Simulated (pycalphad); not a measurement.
# Effect of Al content in Mn-Al

Computed with pycalphad from the COST 507 light-alloy database (1999), at 1 atm. The database dates from 1999; later assessments differ in places, in temperatures and in the compounds included. Phase fractions are per mole of atoms. Diffusion is slow at the low end, where real alloys seldom reach equilibrium.

```tsv
alloy	liquidus (K)	first solid	solidus (K)	phases at 550 K
Mn-12.35Al (at.%)	…	BCC_A2	…	…
Mn-24.7Al (at.%)	1576	BCC_A2	1573	CUB_A13 1.00
Mn-49.4Al (at.%)	1482	HCP_A3	1433	AL8MN5_D810 0.91, CUB_A13 0.09
Mn-74.1Al (at.%)	1318	AL8MN5_D810	1193	AL11MN4 0.89, AL4MN 0.11
```

Fill in the missing entries.


- Mn-12.35Al (at.%), liquidus (K): 1577
- Mn-12.35Al (at.%), solidus (K): 1575
- Mn-12.35Al (at.%), phases at 550 K: CUB_A13 0.81, CBCC_A12 0.19

Database names, with the compositions (at.%) that they take in these runs: AL8MN5_D810: Al 49-64 Mn 36-51; AL11MN4: Al 73 Mn 27; AL4MN: Al 80 Mn 20. BCC_A2 is bcc; HCP_A3 is hcp; CBCC_A12 is α-Mn; CUB_A13 is β-Mn. The hcp model here describes the intermediate ε phase of Al-Mn.
